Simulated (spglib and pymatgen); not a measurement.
**Co$_{2}$B$_{4}$Mo in Immm**

Space group Immm (No. 71); a = 3.0145 Å, b = 3.0428 Å, c = 12.3807 Å, α = β = γ = 90.00°

```json
[
 {"atom": "Co", "site": "4i", "symmetry": "mm2", "x": "0.0000", "y": "0.0000", "z": "0.1856"},
 {"atom": "B", "site": "4j", "symmetry": "mm2", "x": "0.0000", "y": "0.5000", "z": "0.0749"},
 {"atom": "B", "site": "4i", "symmetry": "mm2", "x": "0.0000", "y": "0.0000", "z": "0.3477"},
 {"atom": "Mo", "site": "2b", "symmetry": "mmm", "x": "0.5000", "y": "0.0000", "z": "0.0000"}
]
```

How many optical modes are there at Γ, of which symmetry, and which show in IR and Raman spectra?

Point group mmm, 7 atoms in the primitive cell, 21 modes. Γ = 3Ag + 3B2g + 3B3g + 4B1u + 4B2u + 4B3u. Acoustic: B1u + B2u + B3u. IR active: 3B1u + 3B2u + 3B3u. Raman active: 3Ag + 3B2g + 3B3g. Silent: none. (Labels as in phonopy's character tables, standard setting.)

Which tensor components does the point group allow?


```
Item                                                                                   Result
------------------------  -------------------------------------------------------------------
Point group                                                                               mmm
Centre of inversion                                                                       yes
Chiral (Sohncke) group                                                                     no
Spontaneous polarisation                                                            forbidden
Dielectric tensor                                       3 independent; non-zero ε11, ε22, ε33
Piezoelectric tensor                                                                 all zero
Elastic tensor            9 independent; non-zero C11, C12, C13, C22, C23, C33, C44, C55, C66
```

(Cartesian frame: a along x, b in the xy plane; Voigt indices.)

The structure is the DFT-relaxed one (GGA, GGA+U or r2SCAN) of Materials Project entry mp-10055. Analysis: spglib and pymatgen, 0.01 Å.
